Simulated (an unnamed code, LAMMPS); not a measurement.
# A frame of liquid Na(Br,F) from 1100 K (72 atoms): geometry optimisation, part 3 of 3

How does a frame of liquid Na(Br,F) from 1100 K (72 atoms) relax, and what do bonds, charges and levels look like afterwards?

unnamed code; Kohn-Sham DFT, PBE, PAW (set soft_2), plane waves.

The cell: 36 Na, 18 Br and 18 F. The starting topology of bonds comes from the classical model. The ion parameters were fitted for water, not for melts. The Brillouin zone is sampled at Γ only, in a cell whose shortest periodic width is 12 Å.

So far, density (g/cm³): step 5 (distances and neighbours after relaxation) 2.23.

## Step 6: Single point at the relaxed geometry

The electronic structure is read at the final geometry, in a run of its own.

The input, input.yaml:

```yaml
crystal:
  lattice:
    - [12.4798, 0.0, 0.0]
    - [0.0, 12.4798, 0.0]
    - [0.0, 0.0, 12.4798]
  atoms:
    - { symbol: Na, position: [0.15207, 0.09995, 0.53452] }
    - { symbol: Na, position: [0.84949, 0.90272, 0.87577] }
    - { symbol: Na, position: [0.94067, 0.52043, 0.50578] }
    - { symbol: Na, position: [0.61006, 0.17305, 0.42149] }
    - { symbol: Na, position: [0.02894, 0.30946, 0.72196] }
    - { symbol: Na, position: [0.68952, 0.42371, 0.59177] }
    - { symbol: Na, position: [0.28498, 0.52834, 0.74535] }
    - { symbol: Na, position: [0.34268, 0.14937, 0.03575] }
    - { symbol: Na, position: [0.38378, 0.72826, 0.03442] }
    - { symbol: Na, position: [0.86762, 0.34866, 0.09791] }
    - { symbol: Na, position: [0.90773, 0.14619, 0.91722] }
    - { symbol: Na, position: [0.93061, 0.99393, 0.64329] }
    - { symbol: Na, position: [0.14843, 0.78813, 0.63683] }
    - { symbol: Na, position: [0.06869, 0.17686, 0.27322] }
    - { symbol: Na, position: [0.11303, 0.27925, 0.03803] }
    - { symbol: Na, position: [0.28639, 0.3298, 0.57462] }
    - { symbol: Na, position: [0.10644, 0.02533, 0.04879] }
    - { symbol: Na, position: [0.14423, 0.05343, 0.78971] }
    - { symbol: Na, position: [0.7012, 0.57099, 0.19824] }
    - { symbol: Na, position: [0.83362, 0.42705, 0.81802] }
    - { symbol: Na, position: [0.66644, 0.62082, 0.80348] }
    - { symbol: Na, position: [0.51967, 0.35194, 0.81414] }
    - { symbol: Na, position: [0.75607, 0.84321, 0.43011] }
    - { symbol: Na, position: [0.31594, 0.09511, 0.2807] }
    - { symbol: Na, position: [0.96629, 0.74586, 0.11549] }
    - { symbol: Na, position: [0.60787, 0.88491, 0.69186] }
    - { symbol: Na, position: [0.07986, 0.53668, 0.91553] }
    - { symbol: Na, position: [0.55364, 0.36348, 0.15156] }
    - { symbol: Na, position: [0.61335, 0.99843, 0.006] }
    - { symbol: Na, position: [0.7214, 0.12765, 0.70037] }
    - { symbol: Na, position: [0.86627, 0.2622, 0.5364] }
    - { symbol: Na, position: [0.26605, 0.2835, 0.81633] }
    - { symbol: Na, position: [0.86015, 0.01978, 0.15097] }
    - { symbol: Na, position: [0.26629, 0.47257, 0.3062] }
    - { symbol: Na, position: [0.46969, 0.71251, 0.43535] }
    - { symbol: Na, position: [0.06128, 0.91252, 0.33115] }
    - { symbol: Br, position: [0.973, 0.7548, 0.48581] }
    - { symbol: Br, position: [0.08594, 0.33475, 0.4503] }
    - { symbol: Br, position: [0.55971, 0.13485, 0.18206] }
    - { symbol: Br, position: [0.27521, 0.61529, 0.52433] }
    - { symbol: Br, position: [0.45821, 0.59953, 0.22815] }
    - { symbol: Br, position: [0.52362, 0.12116, 0.82556] }
    - { symbol: Br, position: [0.56289, 0.79381, 0.89999] }
    - { symbol: Br, position: [0.31152, 0.92643, 0.114] }
    - { symbol: Br, position: [0.21704, 0.71552, 0.85568] }
    - { symbol: Br, position: [0.37691, 0.38323, 0.99904] }
    - { symbol: Br, position: [0.8756, 0.06013, 0.40748] }
    - { symbol: Br, position: [0.06813, 0.50124, 0.14382] }
    - { symbol: Br, position: [0.40316, 0.2946, 0.38564] }
    - { symbol: Br, position: [0.54265, 0.94413, 0.47823] }
    - { symbol: Br, position: [0.87946, 0.65723, 0.89947] }
    - { symbol: Br, position: [0.75958, 0.79304, 0.20534] }
    - { symbol: Br, position: [0.77571, 0.42565, 0.37038] }
    - { symbol: Br, position: [0.65064, 0.66894, 0.57801] }
    - { symbol: F, position: [0.70919, 0.42736, 0.09707] }
    - { symbol: F, position: [0.77258, 0.95281, 0.71593] }
    - { symbol: F, position: [0.01011, 0.91421, 0.15999] }
    - { symbol: F, position: [0.78651, 0.02718, 0.98751] }
    - { symbol: F, position: [0.00587, 0.99847, 0.88893] }
    - { symbol: F, position: [0.14698, 0.42236, 0.80024] }
    - { symbol: F, position: [0.19375, 0.15866, 0.92606] }
    - { symbol: F, position: [0.88767, 0.41272, 0.64534] }
    - { symbol: F, position: [0.9041, 0.1669, 0.70706] }
    - { symbol: F, position: [0.37793, 0.38236, 0.71385] }
    - { symbol: F, position: [0.96631, 0.17765, 0.11224] }
    - { symbol: F, position: [0.20639, 0.17819, 0.15836] }
    - { symbol: F, position: [0.6636, 0.44641, 0.77203] }
    - { symbol: F, position: [0.10762, 0.96256, 0.64004] }
    - { symbol: F, position: [0.18246, 0.20341, 0.67686] }
    - { symbol: F, position: [0.69017, 0.24121, 0.56818] }
    - { symbol: F, position: [0.93866, 0.32661, 0.92155] }
    - { symbol: F, position: [0.16443, 0.05101, 0.36816] }
kpoints:
  mp_grid: { grid: [1, 1, 1] }
hamiltonian:
  xc: pbe
scf:
  occupations: { method: gaussian, width: 0.025 }
output:
  forces: true
  stress: true
  populations: true
  dos:
    method: { smearing: { sigma: 0.15 } }
    de: 0.1
    projected: { site_lists: { Br: [Br], F: [F], Na: [Na] } }
  eigenvalues: true
  write_density: true
  write_potential: true
  volumetric_format: npy
  elf: true
```

The run is started by

```sh
> dft run input.yaml --threads 4 --pin off --max-ram 8192MiB --backend cpu --events-out ev --progress --plain --runs-dir out
```

Numbers of over 12 decimals in the logs are rounded to 6 here.

The program printed:

```text
[...]
Crystal: 72 atoms, lattice volume = 1943.672 Å³
Basis set: ecut = 420 eV, 37993 PW (Γ), exchange–correlation on 180×180×180 points (8 copies of the dense FFT grid, shifted against one another)
Bands: 360, of which v1, the nominal top of the filled ones, is band 288 counted from 1 (287 counted from 0)
Symmetry: 1 space group operations
[...]
k-points: 1
[...]
SCF iter   1: F=—  HF=-118255.366782 eV  |F-HF|=—  |Δ(HF+E_count)|=         —  Δρ=9.02e-4  dr2=2.98e-2  ethr=1.77e-3  ⟨swp⟩=6.0  Hψ=1412  notcnv=0  defer=45
[...]
SCF iter   8: F=-118255.346348 eV  HF=-118255.346348 eV  |F-HF|=8.31e-8  |Δ(HF+E_count)|=   4.45e-7  Δρ=2.30e-6  dr2=8.95e-8  ethr=1.74e-11  ⟨swp⟩=18.0  Hψ=3089  notcnv=0
SCF 1 converged in 8 iterations: F = -118255.346348 eV  dr2 = 8.95e-8
[...]
WARN: The input density's exchange-correlation potential varies sharply where the density is thin. Do not read a vacuum level from v_tot or v_xc, or from such a field of the output density. On a cell that repeats whose density bears no net charge and no dipole along the vacuum's axis use v_es (v_loc + v_h of the components); [...]
SCF converged after 8 iterations
Free energy (F): -118255.346348 eV
[...]
Internal energy: -118255.346348 eV  (E = F + TS)
E sigma→0 (E₀):  -118255.346348 eV
Fermi energy:    1.589975 eV
[...]
--- Forces (eV/Å), atoms counted from 1 ---
  atom   1  Na    -0.00465300     0.00122045    -0.00426512
  atom   2  Na    -0.00085982     0.00684755    -0.00069504
  atom   3  Na    -0.00532172     0.01061177    -0.00280434
  atom   4  Na    -0.01184663     0.00614631     0.01602948
  atom   5  Na     0.01415897    -0.02935218    -0.00286856
  atom   6  Na    -0.00077790    -0.02405673     0.01772059
  atom   7  Na     0.00062733     0.00343155    -0.01515117
  atom   8  Na    -0.00025992     0.00463963    -0.00924975
  atom   9  Na     0.00181012     0.00376598    -0.00452527
  atom  10  Na    -0.00652618    -0.00286072     0.00429831
  atom  11  Na    -0.00951678    -0.01458693     0.02082441
  atom  12  Na    -0.00805083    -0.01165015    -0.00703450
  atom  13  Na     0.00495322     0.01212536     0.00431996
  atom  14  Na    -0.00716109    -0.00850617    -0.00672462
[...]
atom  71  F      0.00683534     0.00178321     0.00011960
  atom  72  F      0.00598862     0.00639605     0.00057463
  max |Σ_I F_I| component: 9.81e-5 eV/Å
--- Stress (GPa, compression-positive) ---
       -0.762864      -0.068838      -0.093964
       -0.068838      -1.005676       0.070104
       -0.093964       0.070104      -0.817676
  P = ⅓ Tr σ = -0.8621 GPa (-8.621 kbar)
--- Band table (eV) ---
[...]
--- Löwdin populations: 72 sites ---
  site symbol       q [e]
     0     Na      8.2019
     1     Na      8.2191
     2     Na      8.2793
[...]
71      F      7.7754
  spilling = 0.002777 (of n_electrons = 576.000000)
```

It took 36 s on 4 threads of Arm Neoverse V1, shared host; peak memory 2.2 GiB.

The program notes that the exchange-correlation potential is rough where the density is thin.

Read from the output:

| Property | Result |
| --- | --- |
| free energy | -118255.3463 eV |
| free energy per atom | -1642.4354 eV/atom |
| SCF cycles | 8 |
| pressure | -0.8621 GPa |
| r.m.s. force component | 0.01088 eV/Å |
| longest force | 0.05856 eV/Å |
| Fermi energy | 1.59 eV |
| gap (highest filled to lowest empty level) | 3.584 eV |
| spilling of the projection | 0.002777 |

Löwdin charges by element and coordination (they lack the spilled electrons, 0.022 e an atom on average):

```csv
element,coordination,atoms,mean charge (e),spread,least,most
Br,all,18,-0.629,0.0101,-0.645,-0.605
Br,4,11,-0.633,0.0071,-0.645,-0.619
Br,5,5,-0.631,0.0035,-0.637,-0.626
Br,6,1,-0.607,0,-0.607,-0.607
Br,7,1,-0.605,0,-0.605,-0.605
F,all,18,-0.771,0.0067,-0.785,-0.758
F,3,1,-0.785,0,-0.785,-0.785
F,4,10,-0.774,0.0025,-0.778,-0.767
F,5,6,-0.765,0.0041,-0.771,-0.759
F,6,1,-0.758,0,-0.758,-0.758
Na,all,36,0.745,0.0366,0.664,0.822
Na,4,23,0.743,0.0362,0.689,0.822
Na,5,9,0.746,0.0393,0.664,0.805
Na,6,4,0.749,0.0312,0.715,0.790
```

States in the cell by windows of 1 eV, zero at the Fermi level; the larger projections on atomic orbitals stand beside the total:

```csv
from (eV),to (eV),total,Br p,F p,Na s
-14,-13,6.3,0.0,0.0,0.3
-13,-5,0.0,0.0,0.0,0.0
-5,-4,32.5,0.8,29.9,1.4
-4,-3,86.7,13.0,70.5,2.3
-3,-2,83.4,76.3,4.3,2.1
-2,-1,13.4,13.0,0.2,0.1
-1,1,0.0,0.0,0.0,0.0
1,2,1.9,0.0,0.0,1.6
2,3,0.5,0.0,0.0,0.4
3,4,14.7,1.0,0.3,10.8
4,5,31.6,1.5,0.6,19.4
```

Between -26 and -14 eV lie 282 more states.

The stored curve holds about 504 of the 576 electrons; the rest, give or take the few that broadening carries across the Fermi level, lie in deeper levels below its range.

The levels nearest the highest filled one (over half full), pooled over k-points and spins:

```csv
level less the highest filled one (eV),occupation
-0.201,2
-0.186,2
-0.161,2
-0.103,2
-0.0555,2
0,2
3.58,0
4.88,0
4.97,0
5.03,0
5.16,0
5.22,0
```

ELF in the ac plane at fractional y = 0.413, with atoms of Na and Br and F within 0.2 Å of it. It is the smooth field of the valence electrons, not physical close to the nuclei.

Ten even steps from '0' (0.00) to '9' (0.87), each cell a mean:
```
00000000379975799741000011000002332
10000000037999997410000000000003554
10024542002567652000001110002210243
00378886200000000231025662036562011
01588688400123200342058986136464000
00379887201588851010279997203430000
00036653003898984000267875100245530
00001110003789974100011110004898873
00000000000246542000002555105986884
00111000000001100000016646402788862
13565410000000000000004665200134210
48898741000000010000000110122100000
79999862000013443200000246888641002
89999862000256665310003799989984003
58898740000157765310015899314996201
13455300120025653200014899415997200
00000000353002211000002689999985100
11111000121000000000000135677752000
67776420000000000000000000011100013
89998741000000000035410355310000026
89998741001233310146512888850011016
78988620025788873002105987961143004
35665300158999998410015899850011001
01221000379963699740002466520000000
```
Columns run along a (12.5 Å), rows up along c (12.5 Å). Atoms in or near the plane, at fractional coordinates: Na at (0.69, 0.59), Na at (0.83, 0.82), Br at (0.78, 0.37), F at (0.71, 0.10), F at (0.15, 0.80), F at (0.89, 0.65).

Electrostatic potential energy in the ac plane at fractional y = 0.413, with atoms of Na and Br and F within 0.2 Å of it. With pseudopotentials it is smooth inside the atoms' cores, unlike the true potential.

Ten even steps from '0' (-40 eV) to '9' (6 eV), each cell a mean:
```
99999999998500059999999999999999999
99999999999876789999999999999999999
99999999999999999999999999988789999
99996479999999998878999999872037899
99971018999999998778896469861016899
99984259999987899888994149986578999
99999999999831399999998789999999999
99999999999964699999999989999832599
99999999999999999999987535899600189
99999999988999999999985001689965799
99999999988899999999987314799999999
99999999999999999999998888999999999
98888999999999999999999999999999999
99888999999999999999999997434799999
99999999999999999999999982000389999
99999998878899999999999982000389999
99999998767899999999999998545899999
99999998888899999999999999999999999
99999999999999999988899999999999999
99999999999999999876789999999999999
98889999999999999875689844799888899
99999999999999999988899500399877899
99999999999743489999999854899888899
99999999998300048999999999999999999
```
Columns run along a (12.5 Å; values clipped at the 3rd and 97th percentile), rows up along c (12.5 Å). Atoms in or near the plane, at fractional coordinates: Na at (0.69, 0.59), Na at (0.83, 0.82), Br at (0.78, 0.37), F at (0.71, 0.10), F at (0.15, 0.80), F at (0.89, 0.65).

Mean Löwdin charges: Br -0.63, F -0.77, Na +0.74 e. The largest share in the top eV of filled states is Br p (95 % of the projected weight), and in the lowest eV of empty states Na s (83 % of the projected weight).

The surroundings of Na5, which has 6 bonded neighbours where the commonest count for Na is 4, nearest first, numbered as they follow in the input and with coordinates relative to it.

```csv
atom,x,y,z,distance (Å),bonds,Löwdin charge (e)
Na5,0.00,0.00,0.00,0.00,6,0.79
F60,1.47,1.41,0.98,2.26,4,-0.77
F63,-1.56,-1.78,-0.19,2.37,5,-0.76
F62,-1.76,1.29,-0.96,2.38,5,-0.77
F69,1.92,-1.32,-0.56,2.40,5,-0.77
F71,-1.13,0.21,2.49,2.74,5,-0.76
Na20,-2.44,1.47,1.20,3.09,4,0.80
Na31,-2.03,-0.59,-2.32,3.14,6,0.72
Na32,2.96,-0.32,1.18,3.20,5,0.77
Br38,0.71,0.32,-3.39,3.48,7,-0.61
```

The column of bonds counts only the pairs Na-Br within 3.48 Å, Na-F within 2.97 Å; other neighbours, such as metal atoms beside each other in a compound, aren't counted, and periodic images can show an atom twice.

## Step 7: Other settings

Changed here: scf.mixing.algorithm = "anderson", scf.mixing.beta = 0.5, scf.occupations.method = "tetrahedron_uncorrected" and scf.occupations.width removed.

The input, input.yaml:

```yaml
crystal:
  lattice:
    - [12.4798, 0.0, 0.0]
    - [0.0, 12.4798, 0.0]
    - [0.0, 0.0, 12.4798]
  atoms:
    [... the 72 atom lines of step 3 ...]
kpoints:
  mp_grid: { grid: [1, 1, 1] }
hamiltonian:
  xc: pbe
scf:
  occupations: { method: tetrahedron_uncorrected }
  mixing: { algorithm: anderson, beta: 0.5 }
output:
  forces: true
  stress: true
  populations: true
  dos:
    method: { smearing: { sigma: 0.08 } }
    de: 0.1
    projected: { site_lists: { Br: [Br], F: [F], Na: [Na] } }
  eigenvalues: true
```

The program printed:

```text
Warning: scf.occupations.method: one k-point leaves the tetrahedra no width, so the bands are filled by fermi_dirac at 0.0002 eV. In a gap the Fermi level, from which typed energy windows count, stands in the middle, and a product that sums over its own mesh keeps the tetrahedra and counts from the valence top. [...]
[...]
Crystal: 72 atoms, lattice volume = 1943.672 Å³
Basis set: ecut = 420 eV, 37993 PW (Γ), exchange–correlation on 180×180×180 points (8 copies of the dense FFT grid, shifted against one another)
Bands: 360, of which v1, the nominal top of the filled ones, is band 288 counted from 1 (287 counted from 0)
Symmetry: 1 space group operations
[...]
k-points: 1
[...]
SCF iter   1: F=—  HF=-118247.523241 eV  |F-HF|=—  |Δ(HF+E_count)|=         —  Δρ=9.04e-4  dr2=2.86e-2  ethr=1.77e-3  ⟨swp⟩=7.0  Hψ=1538  notcnv=0  defer=31
[...]
SCF iter   8: F=—  HF=-118247.508617 eV  |F-HF|=—  |Δ(HF+E_count)|=   1.24e-6  Δρ=3.88e-6  dr2=2.42e-7  ethr=1.96e-10  ⟨swp⟩=2.0  Hψ=433  notcnv=0  defer=65  κ⁻¹=4.8e-6(r=7)
SCF iter   9: F=-118247.508617 eV  HF=-118247.508617 eV  |F-HF|=6.11e-8  |Δ(HF+E_count)|=   3.53e-7  Δρ=1.34e-6  dr2=3.55e-8  ethr=1.74e-11  ⟨swp⟩=14.0  Hψ=1912  notcnv=0
SCF 1 converged in 9 iterations: F = -118247.508617 eV  dr2 = 3.55e-8
[...]
SCF converged after 9 iterations
Stability not checked: this state was not tested for a lower state beside it, because the mixer in use, unlike msr1, does not test its closes by its own steps (another_mixer; see scf.mixing.algorithm and scf.lower_state_search)
Free energy (F): -118247.508617 eV
[...]
Internal energy: -118247.508617 eV  (E = F + TS)
E sigma→0 (E₀):  -118247.508617 eV
Fermi energy:    1.837550 eV
[...]
Σ components = -118247.508617   (vs F -118247.508617, Δ=0.00e0)
--- Forces (eV/Å), atoms counted from 1 ---
  atom   1  Na    -0.09864273    -0.13731601    -0.34815998
  atom   2  Na     0.12530459     0.71196412    -0.17938346
  atom   3  Na    -0.08806898     0.42147354     0.61964925
  atom   4  Na     0.06891565     0.39211068     0.17247707
[...]
atom  72  F     -0.05678597     0.03767691    -0.32642807
  max |Σ_I F_I| component: 2.09e-5 eV/Å
--- Stress (GPa, compression-positive) ---
       -1.503720      -0.279912       0.067062
       -0.279912      -1.768425      -0.040922
        0.067062      -0.040922      -2.143527
  P = ⅓ Tr σ = -1.8052 GPa (-18.052 kbar)
--- Band table (eV) ---
[...]
--- Löwdin populations: 72 sites ---
  site symbol       q [e]
     0     Na      8.2178
     1     Na      8.2744
     2     Na      8.2753
[...]
71      F      7.7688
  spilling = 0.003032 (of n_electrons = 576.000000)
```

It took 32 s on 4 threads; peak memory 2.2 GiB.

Notices of the run: tetrahedra set aside.

Geometry and reference: those of the single point at the start.

The program set the tetrahedra aside and kept another filling, so they aren't tested. Forces differ from those of the single point at the start by 0.005 meV/Å r.m.s., 0.0015 % of their size. It took 1.2 times the reference's time (shared host, so rough).

## Step 8: Summary of results

* energy change in the relaxation: -108.9 meV/atom
* r.m.s. displacement: 0.832 Å
* largest displacement: 1.952 Å
* free energy per atom: -1642.4354 eV/atom
* pressure: -0.8621 GPa
* r.m.s. force component: 0.01088 eV/Å
* gap (highest filled to lowest empty level): 3.584 eV
* wall time of the 4 DFT runs: 7.2 min

What this shows: Relaxation lowers the energy by 109 meV/atom and moves atoms by 0.83 Å r.m.s.; the r.m.s. force component goes from 0.30 to 0.011 eV/Å, the pressure goes from -1.8 to -0.86 GPa, and the gap from 2.51 to 3.58 eV. By the final cutoffs 22 of 159 bonded pairs parted and 24 joined. First to last step the energy falls by 7.838 eV; the largest move, 1.95 Å, is that of Na6. The Na-F bonds change most in mean length: from 2.499 Å (spread 0.201) to 2.315 Å (spread 0.128), and their number from 78 to 79. With the cutoffs above, 61 % of Br atoms have 4, 56 % of F atoms have 4 and 64 % of Na atoms have 4 bonded neighbours. The highest filled and lowest empty levels differ by 3.58 eV (at Γ alone); a semilocal functional tends to put such gaps too low. In a disordered cell it changes from sample to sample and from frame to frame.

**Limits.** The starting topology of bonds comes from the classical model; in DFT 22 of its 159 bonded pairs passed out of the cutoffs and 24 came within them.

[Logs are printed without paths, hosts, clocks, repeated set-up lines and the standing remarks that a program may print on its own settings, such as how far it seeks lower states.]

[Hosts, paths, dates, database ids (printed as entryN), source tags and the programs' standing remarks are cut or masked in the printed files.]
